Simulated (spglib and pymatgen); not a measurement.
# Na₅Ho₄Si₄O₁₆F structure problem

Space group I-4 (No. 82); a = 11.4863 Å, b = 11.4863 Å, c = 5.3806 Å, α = 90.00°, β = 90.00°, γ = 90.00°

| atom | site | symmetry | x | y | z |
|---|---|---|---|---|---|
| Na | 8g | 1 | 0.1056 | 0.4112 | 0.0098 |
| Na | 2a | -4.. | 0.0000 | 0.0000 | 0.0000 |
| Ho | 8g | 1 | 0.1152 | 0.1819 | 0.4765 |
| Si | 8g | 1 | 0.2470 | 0.1038 | 0.0111 |
| O | 8g | 1 | 0.1096 | 0.6119 | 0.0164 |
| O | 8g | 1 | 0.1854 | 0.0483 | 0.7666 |
| O | 8g | 1 | 0.2059 | 0.0333 | 0.2587 |
| O | 8g | 1 | 0.2036 | 0.2371 | 0.0673 |
| F | 2b | -4.. | 0.0000 | 0.0000 | 0.5000 |

Primitive lattice vectors (Å):
```
-5.7431   5.7431   2.6903
 5.7431  -5.7431   2.6903
 5.7431   5.7431  -2.6903
```

Give the reciprocal lattice vectors (with 2π) and the volume of the Brillouin zone.

rows in 1/Å:
```
0.0000  0.5470  1.1678
0.5470  0.0000  1.1678
0.5470  0.5470  0.0000
```

Zone volume 0.6988 Å⁻³.

Reduce the Γ-centred 10×10×10 Monkhorst–Pack mesh by symmetry and time reversal: how many points are left?

144 of 1000.

The structure is the DFT-relaxed one (GGA, GGA+U or r2SCAN) of Materials Project entry mp-1192403. Analysis: spglib and pymatgen, 0.01 Å.
